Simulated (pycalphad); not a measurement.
Computed with pycalphad from the COST 507 light-alloy database (1999), at 1 atm. These are 1990s assessments: newer ones move some temperatures and phases. Phase fractions are per mole of atoms. Kinetics are ignored, which matters at the lower temperatures.

**Question.** Give the equilibrium state of Ti-19.55Ta (at.%) at 227 °C.

**Answer.** hcp, fraction 0.798, with 0.53 Ta at.%; bcc, fraction 0.202, with 94.8 Ta at.%.

**Question.** Give the equilibrium state of Ti-19.55Ta (at.%) at 1827 °C.

**Answer.** bcc, fraction 0.789, with 21.2 Ta at.%; liquid, fraction 0.211, with 13.3 Ta at.%.
